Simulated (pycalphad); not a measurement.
Source of the numbers: pycalphad with the COST 507 light-alloy database (1999); pressure 1 atm. The database dates from 1999; later assessments differ in places, in temperatures and in the compounds included. Amounts are mole fractions of atoms.

Q: Give the equilibrium state of Al-7.066Mg-16.48Mn (wt.%) at 800 K.

A: AL6MN, fraction 0.612, with no Mg, 25.3 Mn wt.%; liquid, fraction 0.302, with 23.5 Mg, 0.03 Mn wt.%; fcc, fraction 0.085, with 8.5 Mg, 0.15 Mn wt.%.

Q: Give the equilibrium state of Al-7.066Mg-16.48Mn (wt.%) at 850 K.

A: AL6MN, fraction 0.611, with no Mg, 25.3 Mn wt.%; liquid, fraction 0.389, with 20.1 Mg, 0.15 Mn wt.%.

Database names, with the compositions (at.%) that they take in these runs: AL6MN: Al 86 Mn 14. An entry "none" or "no" means that the model of the phase leaves that element out.
